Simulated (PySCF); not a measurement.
Gas-phase reaction: 4 HF + 2 CF4 ⇌ 6 F2 + C2H4

Energies from PySCF (xtb for GFN2), thermal terms from the rigid-rotor harmonic-oscillator model, ideal gas at 1 bar. The comparison is the NASA 1993 polynomial table, which mixes measured and estimated data. † marks an energy on the PBE0/def2-TZVP geometry and frequencies; other levels use their own. MP2 and CCSD(T) freeze the core. 6-31G* has spherical d functions here. All species are closed-shell singlets. MP2 isn't extrapolated to the basis-set limit; its ΔH°(298 K) is 3146.8 kJ in def2-SVP and 3169.9 kJ in def2-TZVPP. CCSD(T) isn't extrapolated to the basis-set limit; its ΔH°(298 K) is 2982.2 kJ in def2-SVP and 3006.4 kJ in def2-TZVPP. The harmonic model lacks anharmonicity and excited electronic states, which grow with temperature; levels with a mode under 35 cm⁻¹ are left out.

```
level               ΔH°(298 K), kJ  minus table  ΔG°(1800 K), kJ
------------------  --------------  -----------  ---------------
table                       3008.9            -           2628.6
BLYP/def2-TZVP†             2742.8       -266.1           2384.8
CCSD(T)/def2-SVP†           2982.2        -26.7           2624.2
GFN2-xTB                    2249.9       -759.0           1886.5
HF/6-31G*                   3172.1        163.2           2811.1
HF/def2-TZVP†               3287.3        278.4           2929.2
MP2/def2-TZVPP†             3169.9        161.0           2811.9
PBE/def2-TZVP†              2828.1       -180.8           2470.1
PBE0/def2-QZVP†             3042.1         33.2           2684.1
PBE0/def2-SVP†              3040.6         31.7           2682.6
PBE0/def2-TZVP              3007.2         -1.7           2649.2
ωB97X-V/def2-TZVP†          2983.9        -25.0           2625.9
```
